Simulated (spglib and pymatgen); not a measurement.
# Sr4TlFe2O9: a form to analyse

An unreduced description of a crystal follows.

```xyz
16
Lattice="-7.6740 10.5189 -10.0650 -11.3552 7.9421 -7.0301 13.0353 -4.4791 7.1643" Properties=species:S:1:pos:R:3 pbc="T T T"
Fe    -2.1517     5.4835    -3.1147
Fe    -8.8067     8.9121    -8.2759
O     -7.0164     7.9646    -6.9087
O      1.6743     1.3504     0.4359
O     -7.8425    10.5793    -8.1098
O     -3.1184     3.8168    -3.2773
O    -14.9796    16.2354   -14.3894
O    -12.6307    13.0489   -11.8268
O     -3.9383     6.3788    -4.5216
O     -0.7101     4.7408    -1.9967
O      2.7869     5.1758    -2.2296
Sr    -1.7972     7.5391    -5.7834
Sr     1.1193     3.7987    -0.5776
Sr     0.9574     6.1188    -3.6481
Sr   -16.8355    17.3786   -15.6698
Tl    -5.4879     7.3151    -5.6062
```

### Question
Determine the space group and list the independent atoms.

### Answer
Orthorhombic, point group mm2, Pearson symbol oF64; the primitive cell holds 16 atoms. Sites, in one of the equivalent choices of origin:

Space group Fmm2 (No. 42); a = 5.422 Å, b = 30.591 Å, c = 5.471 Å, α = β = γ = 90.00°

| atom | site | symmetry | x | y | z |
|---|---|---|---|---|---|
| Sr | 8c | m.. | 0.0000 | 0.4178 | 0.0002 |
| Sr | 8c | m.. | 0.0000 | 0.2947 | 0.0000 |
| Tl | 4a | mm2 | 0.0000 | 0.0000 | 0.0268 |
| Fe | 8c | m.. | 0.0000 | 0.3514 | 0.4999 |
| O | 8c | m.. | 0.0000 | 0.4313 | 0.4939 |
| O | 16e | 1 | 0.2497 | 0.1430 | 0.2501 |
| O | 8c | m.. | 0.0000 | 0.2870 | 0.4999 |
| O | 4a | mm2 | 0.0000 | 0.0000 | 0.4555 |

The structure is the DFT-relaxed one (GGA, GGA+U or r2SCAN) of Materials Project entry mp-1218464. Analysis: spglib and pymatgen, 0.01 Å.
